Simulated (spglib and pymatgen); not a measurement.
Space group F-43m (No. 216); a = b = c = 8.1352 Å, α = β = γ = 90.00°

```
atom  site  symmetry       x       y       z
----  ----  --------  ------  ------  ------
Sr      4b      -43m  0.5000  0.5000  0.5000
Ca      4c      -43m  0.2500  0.2500  0.2500
Al     16e       .3m  0.8751  0.8751  0.8751
```

In the conventional cell, repeated periodically, the Sr atom at (0.5000, 0.5000, 0.5000) of the first cell is replaced by Sc; no atom relaxes.

### Question
Give the symmetry of the changed crystal and its independent sites.

### Answer
Cubic, point group -43m (order 24, from 24), Pearson symbol cP24. (No energy is implied.) Sites in one of the equivalent settings:

Space group P-43m (No. 215); a = b = c = 8.135 Å, α = β = γ = 90.00°

```json
[
 {"atom": "Sr", "site": "3d", "symmetry": "-42.m", "x": "0.0000", "y": "0.0000", "z": "0.5000"},
 {"atom": "Ca", "site": "4e", "symmetry": ".3m", "x": "0.2500", "y": "0.2500", "z": "0.2500"},
 {"atom": "Al", "site": "12i", "symmetry": "..m", "x": "0.3751", "y": "0.3751", "z": "0.8751"},
 {"atom": "Al", "site": "4e", "symmetry": ".3m", "x": "0.8751", "y": "0.8751", "z": "0.8751"},
 {"atom": "Sc", "site": "1b", "symmetry": "-43m", "x": "0.5000", "y": "0.5000", "z": "0.5000"}
]
```

Coordinates from mp-1218345 of the Materials Project (computed, not measured). (spglib and pymatgen; tolerance 0.01 Å.)
